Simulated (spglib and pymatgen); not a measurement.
Space group Cmcm (No. 63); a = 14.7996 Å, b = 5.9321 Å, c = 5.9261 Å, α = β = γ = 90.00°

| atom | site | symmetry | x | y | z |
|---|---|---|---|---|---|
| Sr | 8g | ..m | 0.3590 | 0.2529 | 0.2500 |
| Mg | 4c | m2m | 0.0000 | 0.2586 | 0.2500 |

In the conventional cell, repeated periodically, the Sr atom at (0.3590, 0.2529, 0.2500) of the first cell is replaced by Sc; no atom relaxes.

Problem. What space group results, and how do the sites split?

Solution. Monoclinic, point group m (order 2, from 8), Pearson symbol mP12. Geometry alone; nothing is said of energy. Sites in one of the equivalent settings:

Space group Pm (No. 6); a = 5.9321 Å, b = 5.9261 Å, c = 14.7996 Å, α = β = γ = 90.00°

| atom | site | symmetry | x | y | z |
|---|---|---|---|---|---|
| Sr | 1b | m | 0.2529 | 0.5000 | 0.3590 |
| Sr | 1a | m | 0.2471 | 0.0000 | 0.1410 |
| Sr | 1a | m | 0.7471 | 0.0000 | 0.3590 |
| Sr | 1b | m | 0.7529 | 0.5000 | 0.1410 |
| Mg | 1b | m | 0.2586 | 0.5000 | 0.0000 |
| Mg | 1a | m | 0.7414 | 0.0000 | 0.0000 |
| Sr | 1b | m | 0.7529 | 0.5000 | 0.8590 |
| Sc | 1a | m | 0.7471 | 0.0000 | 0.6410 |
| Sr | 1a | m | 0.2471 | 0.0000 | 0.8590 |
| Sr | 1b | m | 0.2529 | 0.5000 | 0.6410 |
| Mg | 1b | m | 0.7586 | 0.5000 | 0.5000 |
| Mg | 1a | m | 0.2414 | 0.0000 | 0.5000 |

Coordinates from mp-1094281 of the Materials Project (computed, not measured). Analysis: spglib and pymatgen, 0.01 Å.
